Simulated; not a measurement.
A self-consistent single point of LaCO (P1, 6 atoms in the cell) with the unnamed code.

Method of the run: HSE06, default PAW files made with PBE (plane waves; the unnamed code).

```yaml
crystal:
  lattice:
    - [3.54557, -2.00557, 0.00000]
    - [3.54557, 2.00557, 0.00000]
    - [-0.68026, 0.00000, 7.33580]
  atoms:
    - { symbol: La, position: [0.30876, 0.31170, 0.28853] }
    - { symbol: La, position: [0.69207, 0.69257, 0.70405] }
    - { symbol: C, position: [0.03621, 0.03350, 0.92328] }
    - { symbol: C, position: [0.96312, 0.97440, 0.08242] }
    - { symbol: O, position: [0.64592, 0.65260, 0.37660] }
    - { symbol: O, position: [0.35392, 0.33523, 0.62512] }
```

Reference input (self-consistent single point, DFT, HSE06, plane waves, default PAW files made with PBE): basis.ecutwfc = 420 eV; kpoints.mp_grid.grid = 4 4 2; hamiltonian.xc = hse06; hamiltonian.pseudopotentials = {kind: paw} (the program's default PAW files); scf.occupations.method = gaussian; scf.occupations.width = 0.02 eV. This run's input differs from it in these lines:

Input for the unnamed code:
```diff
@@ -13,3 +13,3 @@
 basis:
-  ecutwfc: 420.0
+  ecutwfc: 380.0
 kpoints:
```

Output (repeated stretches shortened):

```
   [... inner SCF lines left out ...]
SCF 1 stopped early in 5 iterations: F = -14143.220821 eV  dr2 = 5.32e-5
Functional: x = pbe(κ = 0.804, μ = 0.2195149727645171) + 0.25 (exact − pbe) at short range (hse, ω = 0.20786987370883472 Å⁻¹), c = pbe(β = 0.06672455060314922); HSE06 as pw.x's `hse` composes it (authors' and Libxc's form: `xc: wpbeh`)
Exchange kernel: α = 0.2500, screened, ω = 0.2079 Å⁻¹, Wigner–Seitz truncation, v(0) = 1029.7342 eV·Å³, q-mesh 4×4×2, nearest image of the exchange supercell L = 14.73 Å, pair-density grid 18×18×36, without the augmentation charges, whose exchange [...]
   [... lines left out ...]
hybrid outer 2: dexx = +3.320e-6 eV, tail = 2.85e-8 eV, Δε = 4.83e-3 eV (about 9.76e-5 eV left of the loop's levels), ΔF = 1.03e-2 eV/Å (tail 2.09e-3)
Exchange kernel: α = 0.2500, screened, ω = 0.2079 Å⁻¹, Wigner–Seitz truncation, v(0) = 1029.7342 eV·Å³, q-mesh 4×4×2, nearest image of the exchange supercell L = 14.73 Å, pair-density grid 18×18×36, without the augmentation charges, whose exchange [...]
SCF 4 converged in 2 iterations: F = -14151.983229 eV  dr2 = 1.84e-10
hybrid outer 3: dexx = +4.694e-10 eV, tail = 4.13e-10 eV, Δε = 8.99e-5 eV (about 1.72e-5 eV left of the loop's levels), ΔF = 1.58e-4 eV/Å (tail 1.25e-4)
hybrid SCF converged: 3 outer / 17 inner (+5 warm-up), last move |dexx| = 4.69e-10 eV, tail = 4.13e-10 eV
Stability not checked (fock_operator)
Free energy (F): -14151.983229 eV
Frozen-core exchange: fock
Internal energy: -14151.983229 eV  (E = F + TS)
E sigma→0 (E₀):  -14151.983229 eV
Fermi energy:    8.853965 eV
--- Forces (eV/Å), atoms counted from 1 ---
  atom   1  La     0.25447968    -0.01031972     0.52982296
  atom   2  La    -0.48852191    -0.12308847    -0.05898882
  atom   3  C     -1.61527743     0.04911335     3.69128750
  atom   4  C      1.50573162    -0.10900318    -3.83890394
  atom   5  O      0.12756462    -0.06992646     0.07630569
  atom   6  O      0.21602025     0.26322809    -0.39949130
--- Stress (GPa, compression-positive) ---
       -2.779505       0.324400       3.237829
        0.324400      -0.448740       0.051632
        3.237829       0.051632      -6.804280
  P = ⅓ Tr σ = -3.3442 GPa (-33.442 kbar)
  The stress holds the Pulay correction. Without it, at fixed plane waves, as pw.x and ABINIT print it: P = -4.4047 GPa
```

The run converged, with 22 iterations in all over 4 SCF loops. Against the reference run the free energy goes up by 9.3 meV/atom, the pressure hardly changes (-3.35 to -3.34 GPa), the largest force goes from 4.143 to 4.125 eV/Å and the gap on the mesh stays at 4.422 eV.

The starting cell comes from a database of computed structures (which also holds hypothetical and non-ambient phases and stackings), without a prior relaxation at this level. Its atoms were displaced at random from the sites of space group no. 12. Forces in this geometry exceed 1 eV/Å. The unnamed code's pressure includes its estimate of the finite-basis (Pulay) stress. Without the estimate this run gives -4.40 GPa. The cutoff lies below the one recommended for these files.

Cost on one core of a shared machine: roughly 2 min.
